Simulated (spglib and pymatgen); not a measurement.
# InPPd5 in P4/mmm

Space group P4/mmm (No. 123); a = b = 3.9530 Å, c = 6.9702 Å, α = β = γ = 90.00°

```json
[
 {"atom": "In", "site": "1c", "symmetry": "4/mmm", "x": "0.5000", "y": "0.5000", "z": "0.0000"},
 {"atom": "P", "site": "1b", "symmetry": "4/mmm", "x": "0.0000", "y": "0.0000", "z": "0.5000"},
 {"atom": "Pd", "site": "4i", "symmetry": "2mm.", "x": "0.0000", "y": "0.5000", "z": "0.2991"},
 {"atom": "Pd", "site": "1a", "symmetry": "4/mmm", "x": "0.0000", "y": "0.0000", "z": "0.0000"}
]
```

The cell is strained by +3 % along [010]; perpendicular directions and fractional coordinates are kept.

**Question.** What space group results, and how do the sites split?

**Answer.** Orthorhombic, point group mmm (order 8, from 16), Pearson symbol oP7. Sites in one of the equivalent settings:

Space group Pmmm (No. 47); a = 3.953 Å, b = 4.072 Å, c = 6.970 Å, α = β = γ = 90.00°

| atom | site | symmetry | x | y | z |
|---|---|---|---|---|---|
| In | 1f | mmm | 0.5000 | 0.5000 | 0.0000 |
| P | 1c | mmm | 0.0000 | 0.0000 | 0.5000 |
| Pd | 2r | mm2 | 0.0000 | 0.5000 | 0.2991 |
| Pd | 2s | mm2 | 0.5000 | 0.0000 | 0.2991 |
| Pd | 1a | mmm | 0.0000 | 0.0000 | 0.0000 |

Coordinates from mp-1025161 of the Materials Project (computed, not measured). Worked out with spglib and pymatgen to 0.01 Å.
